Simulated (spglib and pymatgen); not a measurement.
```cif
data_As4Be4O16Tl4
_chemical_formula_sum 'Be4 Tl4 As4 O16'
_space_group_name_H-M_alt 'Pna21'
_space_group_IT_number 33
_space_group_name_Hall 'P 2c -2n'
_cell_length_a 9.95972
_cell_length_b 8.37158
_cell_length_c 5.02057
_cell_angle_alpha 90.000
_cell_angle_beta 90.000
_cell_angle_gamma 90.000
loop_
_atom_site_label
_atom_site_type_symbol
_atom_site_symmetry_multiplicity
_atom_site_Wyckoff_symbol
_atom_site_fract_x
_atom_site_fract_y
_atom_site_fract_z
_atom_site_occupancy
Be1 Be 4 a 0.14320 0.87472 0.46823 1
Tl1 Tl 4 a 0.45331 0.14324 0.47836 1
As1 As 4 a 0.16719 0.07534 0.96786 1
O1 O 4 a 0.29238 0.20224 0.06670 1
O2 O 4 a 0.19414 0.02922 0.63836 1
O3 O 4 a 0.01668 0.16950 0.01856 1
O4 O 4 a 0.17931 0.90231 0.15293 1
```

Task: List the strongest reflections for Mo Kα radiation (λ = 0.71073 Å).

Result: Simulated powder pattern, Mo Kα, λ = 0.71073 Å (kinematic, ideal powder, no thermal factors, no anomalous dispersion; the 30 strongest lines at most, above 1 %, up to 2θ = 45°):

| 2θ (°) | I/Imax (%) | hkl |
|---|---|---|
| 6.36 | 17 | (110) |
| 8.18 | 15 | (200) |
| 9.47 | 18 | (011) |
| 9.53 | 11 | (210) |
| 10.57 | 19 | (120) |
| 11.54 | 37 | (201) |
| 12.53 | 45 | (211) |
| 13.22 | 28 | (310) |
| 13.34 | 100 | (121) |
| 15.20 | 19 | (130) |
| 15.54 | 12 | (311) |
| 15.70 | 13 | (320) |
| 16.28 | 24 | (002) |
| 17.13 | 11 | (410) |
| 18.24 | 9.4 | (202) |
| 18.33 | 8.5 | (401) |
| 18.67 | 7.9 | (231) |
| 19.45 | 9.7 | (122) |
| 19.55 | 8.1 | (040) |
| 20.83 | 13 | (331) |
| 21.03 | 10 | (312) |
| 22.34 | 14 | (132) |
| 22.67 | 15 | (511) |
| 22.69 | 11 | (322) |
| 22.76 | 7.7 | (241) |
| 23.71 | 12 | (412) |
| 25.54 | 7.7 | (042) |
| 25.86 | 8.8 | (051) |
| 26.63 | 8.5 | (531)+(620) |
| 26.77 | 17 | (123) |

The structure is the DFT-relaxed one (GGA, GGA+U or r2SCAN) of Materials Project entry mp-1227475. Worked out with spglib and pymatgen to 0.01 Å.
